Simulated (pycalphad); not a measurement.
# Phase fractions of Al-95.16W (wt.%)

CALPHAD calculation (pycalphad, COST 507 light-alloy database (1999)), 1 atm. No gas phase is included, though pure Al would boil below 3050 K. The database dates from 1999; later assessments differ in places, in temperatures and in the compounds included. Amounts are mole fractions of atoms. Kinetics are ignored, which matters at the lower temperatures.

| T (K) | bcc | liquid | AL2W | AL7W3 | AL4W |
|---|---|---|---|---|---|
| 3050 | 0.586 | 0.414 | - | - | - |
| 2950 | 0.611 | 0.389 | - | - | - |
| 2850 | … | … | - | - | - |
| 2750 | 0.649 | 0.351 | - | - | - |
| 2650 | 0.663 | 0.337 | - | - | - |
| 2550 | 0.677 | 0.323 | - | - | - |
| 2450 | 0.689 | 0.311 | - | - | - |
| 2350 | … | … | - | - | - |
| 2250 | 0.713 | 0.287 | - | - | - |
| 2150 | 0.726 | 0.274 | - | - | - |
| 2050 | 0.739 | 0.261 | - | - | - |
| 1950 | 0.755 | 0.245 | - | - | - |
| 1850 | 0.730 | - | 0.270 | - | - |
| 1750 | 0.749 | - | 0.251 | - | - |
| 1650 | 0.777 | - | 0.223 | - | - |
| 1550 | 0.842 | - | - | - | 0.158 |
| 1450 | 0.820 | - | - | - | 0.180 |
| 1350 | 0.801 | - | - | - | 0.199 |
| 1250 | 0.785 | - | - | - | 0.215 |
| 1150 | 0.770 | - | - | - | 0.230 |
| 1050 | 0.757 | - | - | - | 0.243 |
| 950 | 0.745 | - | - | - | 0.255 |
| 850 | 0.734 | - | - | - | 0.266 |
| 750 | 0.723 | - | - | - | 0.277 |
| 650 | 0.713 | - | - | - | 0.287 |
| 550 | 0.703 | - | - | - | 0.297 |

Question: What belongs in the gaps?

Answer: 
- 2850, bcc: 0.631
- 2850, liquid: 0.369
- 2350, bcc: 0.701
- 2350, liquid: 0.299

Database names, with the compositions (at.%) that they take in these runs: AL2W: Al 67 W 33; AL7W3: Al 70 W 30; AL4W: Al 80 W 20.
